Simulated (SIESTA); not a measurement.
SIESTA 5.4.2, DFT, PBE, numerical atomic orbitals DZP, PseudoDojo PBE standard norm-conserving (rewritten from UPF to PSML): BaMg2FeH8 (from the phase in space group 164, mp-643264) (H8Mg2FeBa), 12 atoms, spin-polarised from a ferromagnetic start (4 μB on Fe), ending non-magnetic. Basis and mesh were picked for this test and aren't claimed converged.

| Quantity | Result |
|---|---|
| cell | 4.56, 4.56, 6.97 Å; 90, 90, 120° |
| task | scf |
| k mesh | 6×6×4 |
| PAO.BasisSize | DZP |
| PAO.EnergyShift | 0.01 Ry |
| MeshCutoff | 300 Ry |
| ElectronicTemperature | 300 K |
| MaxSCFIterations | 200 |
| SCF.DM.Tolerance | 0.0001 |
| Spin | polarized |
| Diag.ParallelOverK | true |
| SolutionMethod | diagon (default) |
| Diag.Algorithm | Divide-and-Conquer (default) |
| SCF.H.Tolerance | 0.001 eV (default) |
| k-points (for each spin) | 89 |
| basis orbitals | 86 |
| electrons | 54 |
| real-space mesh | 48×48×80 |

Settings of this run: SCF.Mixer.Method = Pulay, SCF.Mixer.Weight = 0.02, SCF.Mixer.History = 6, SCF.Mixer.Restart = 0, SCF.Mix = Hamiltonian, SCF.Mix.Spin = all, SCF.Mixer.Variant = stable; 2 ranks.

```tsv
iteration	FreeEng (eV)	dDmax	dHmax (eV)
1	-7513.591536	0.864532	28.369747
2	-7518.209774	0.062319	23.869738
3	-7529.598089	0.326992	4.818812
4	-7529.642822	0.035040	4.861623
5	-7531.267385	0.110932	1.967194
6	-7531.149473	0.046386	3.453082
7	-7530.470803	0.085887	7.136544
8	-7531.117280	0.056263	4.308827
9	-7531.183329	0.003605	3.890974
10	-7531.492073	0.061912	0.104916
11	-7531.491331	0.004149	0.240831
12	-7531.490591	0.006319	0.312958
13	-7531.492589	0.005044	0.010816
14	-7531.492587	0.000082	0.013123
15	-7531.492592	0.000250	0.013306
16	-7531.492600	0.000508	0.003936
17	-7531.492601	0.000010	0.003867
18	-7531.492605	0.000170	0.002744
19	-7531.492605	0.000029	0.002520
20	-7531.492606	0.000066	0.001441
21	-7531.492607	0.000027	0.001423
22	-7531.492607	0.000029	0.001302
23	-7531.492607	0.000041	0.000652
```

It converged after 23 SCF iterations.

Task: Which change of one setting makes this cycle converge in far fewer steps?

Result: One answer among several that fit: SCF.Mixer.Weight = 0.5 (12 SCF iterations) or SCF.Mixer.Weight = 0.35 (12 SCF iterations), all else kept. The other changes of this size gave: SCF.Mixer.Weight = 0.25 (14); SCF.Mixer.Weight = 0.05 (17). The first change moves the result by: energy equal as printed, forces (largest component) 0.045 meV/Å, pressure under 0.001 GPa, site moments under 0.001 μB. Counts are of single runs.
